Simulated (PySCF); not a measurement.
C4H5BO2. Atoms are numbered in the order given.

```xyz
12

C     -0.3661     2.6817     0.0000
C      0.5856     1.7390     0.0000
B      0.2423     0.2260     0.0000
O     -1.0417    -0.2996     0.0000
C     -0.8831    -1.6649     0.0000
C      0.4229    -1.9667     0.0000
O      1.1641    -0.8084     0.0000
H     -1.4288     2.4125     0.0000
H     -0.1307     3.7523     0.0000
H      1.6387     2.0452     0.0000
H     -1.7733    -2.2911     0.0000
H      0.9484    -2.9198     0.0000
```
Charge 0, spin multiplicity 1.

The structure is a stationary point at ωB97X-D3(BJ)/def2-SVP. The structure was generated by enumeration, and PubChem lists no compound with its InChIKey, so it may never have been made. Other conformers were not sampled.

Calculation: PBE/def2-TZVP (PySCF).

ESP charges are fitted to the potential on shells at 1.4 to 2.0 van der Waals radii. Atomic charges (e):

```tsv
atom	ESP fit	IAO
C1	-0.24	?
C2	-0.45	?
B3	0.68	?
O4	-0.21	-0.33
C5	-0.27	-0.03
C6	-0.03	-0.03
O7	-0.34	-0.32
H8	0.12	0.15
H9	0.16	0.15
H10	0.19	?
H11	0.22	0.18
H12	0.17	0.18
```

Complete the blanks. (An estimate is asked for; the answer gives what the named calculation found.)


- C1, IAO: -0.26
- C2, IAO: -0.28
- B3, IAO: 0.43
- H10, IAO: 0.16

Computed Mayer and Wiberg (Löwdin basis) orders of the bonds:
```json
[
 {"bond": "C1–C2", "Mayer": "1.87", "Wiberg": "2.10"},
 {"bond": "C2–B3", "Mayer": "1.07", "Wiberg": "1.21"},
 {"bond": "B3–O4", "Mayer": "1.20", "Wiberg": "1.67"},
 {"bond": "O4–C5", "Mayer": "1.08", "Wiberg": "1.46"},
 {"bond": "C5–C6", "Mayer": "1.74", "Wiberg": "1.95"},
 {"bond": "B3–O7", "Mayer": "1.21", "Wiberg": "1.69"},
 {"bond": "C6–O7", "Mayer": "1.07", "Wiberg": "1.45"},
 {"bond": "C1–H8", "Mayer": "0.94", "Wiberg": "0.88"},
 {"bond": "C1–H9", "Mayer": "0.95", "Wiberg": "0.89"},
 {"bond": "C2–H10", "Mayer": "0.93", "Wiberg": "0.80"},
 {"bond": "C5–H11", "Mayer": "0.96", "Wiberg": "0.87"},
 {"bond": "C6–H12", "Mayer": "0.96", "Wiberg": "0.87"}
]
```
